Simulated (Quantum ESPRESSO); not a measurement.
# H3CCl: which shell does photoemission see at 21.2 and 40.8 eV? (PBEsol)

The valence band of H3CCl mixes several shells. Work out by hand which one leads the spectrum's area at each photon energy.

Filled states come from the projected DOS of Quantum ESPRESSO 7.5 (PBEsol, plane waves); cross sections σ and asymmetry parameters β are those of free atoms in a Dirac–Hartree–Slater calculation. A shell's area is states × σ × angular factor, which is 1 − β·P₂(cos θ)/2 for unpolarised light, with θ = 90° from the beam and P₂ = -0.500.

**At 21.2 eV** (states counted from 11.2 eV below the zero; other shells add 0 to the products' sum of 77.5):

```
shell  filled states a cell  cross section (Mb an electron)     β  angular factor  product  share by hand (%)  share in the simulated spectrum (%)
Cl 3s                  1.09                               0  0.00            1.00        0                  0                                    0
Cl 3p                 10.33                            2.72  1.77            1.44     40.5                 52                                   52
 C 2s                  1.52                           0.584  2.00            1.50     1.33                  2                                    2
 C 2p                  6.45                            2.74  1.32            1.33     23.5                 30                                   30
 H 1s                  4.32                            1.88  2.00            1.50     12.2                 16                                   16
```

**At 40.8 eV** (states counted from 15.0 eV below the zero; other shells add 0 to the products' sum of 13.8):

| shell | filled states a cell | cross section (Mb an electron) | β | angular factor | product | share by hand (%) | share in the simulated spectrum (%) |
| --- | --- | --- | --- | --- | --- | --- | --- |
| Cl 3s | 3.70 | 0.186 | 2.00 | 1.50 | 1.03 | 7 | 7 |
| Cl 3p | 10.42 | 0.12 | -0.21 | 0.95 | 1.19 | 9 | 9 |
| C 2s | 2.20 | 0.556 | 2.00 | 1.50 | 1.83 | 13 | 13 |
| C 2p | 6.72 | 0.837 | 1.50 | 1.38 | 7.74 | 56 | 57 |
| H 1s | 4.65 | 0.289 | 2.00 | 1.50 | 2.01 | 15 | 15 |

Cl 3p leads at 21.2 eV and C 2p at 40.8 eV. Between the two energies σ of Cl 3p changes by a factor 0.044 and that of C 2p by 0.31, so their ratio moves 6.9-fold in favour of the second. The simulated spectrum uses the same rule on the energy-resolved DOS, so the two share columns agree within a few points.

Only crystals where the two columns agree within 4 points and the lead is clear are worked in this form. Free-atom cross sections ignore the solid's final states, no escape depth or background enters, and the count of states a shell hangs on the projection.

Wall times in the study that this comes from, which may hold more runs than are used here (PBEsol, H3CCl, 10 atoms, k-mesh 6×6×4, cutoff 544.2 eV), all on 4 MPI ranks of Arm Neoverse V1, shared host:

| program | run | wall time |
| --- | --- | --- |
| Quantum ESPRESSO's pw.x | SCF | 20 s |
| Quantum ESPRESSO's projwfc.x | projections | 2 s |

Each time is that of one step. Some steps read the files of earlier runs, which need not all be listed here.

[Logs are printed without paths, hosts, clocks, repeated set-up lines and the standing remarks that a program may print on its own settings, such as how far it seeks lower states.]
